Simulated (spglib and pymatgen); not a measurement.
Simulated powder pattern, Co Kα, λ = 1.79026 Å (kinematic, ideal powder, no thermal factors, no anomalous dispersion; the 14 strongest lines at most, above 1 %, up to 2θ = 90°):

| 2θ (°) | I/Imax (%) |
|---|---|
| 21.93 | 6.5 |
| 32.61 | 17 |
| 38.47 | 7.5 |
| 44.72 | 24 |
| 48.79 | 26 |
| 51.30 | 100 |
| 54.10 | 1.4 |
| 63.79 | 3.9 |
| 65.91 | 5.0 |
| 68.32 | 15 |
| 69.58 | 1.5 |
| 80.80 | 1.7 |
| 82.43 | 18 |
| 89.56 | 1.8 |

Pick the candidate that matches the pattern.
A. VO2, P4₂/mnm (No. 136), a = b = 4.5072 Å, c = 3.0444 Å, α = β = γ = 90.00°
B. VIr3, P6₃/mmc (No. 194), a = b = 5.4343 Å, c = 4.3342 Å, α = β = 90.00°, γ = 120.00°
C. V3Si, Pm-3n (No. 223), a = b = c = 4.6837 Å, α = β = γ = 90.00°
D. VIr, P4/mmm (No. 123), a = b = 2.7470 Å, c = 3.6327 Å, α = β = γ = 90.00°

B, VIr3, P6₃/mmc (No. 194), a = b = 5.4343 Å, c = 4.3342 Å, α = β = 90.00°, γ = 120.00°

Other candidates: V3Si, DFT-relaxed, Materials Project mp-2567; VO2, DFT-relaxed, Materials Project mp-19094; VIr, DFT-relaxed, Materials Project mp-1281.

Coordinates from mp-865496 of the Materials Project (computed, not measured). Worked out with spglib and pymatgen to 0.01 Å.
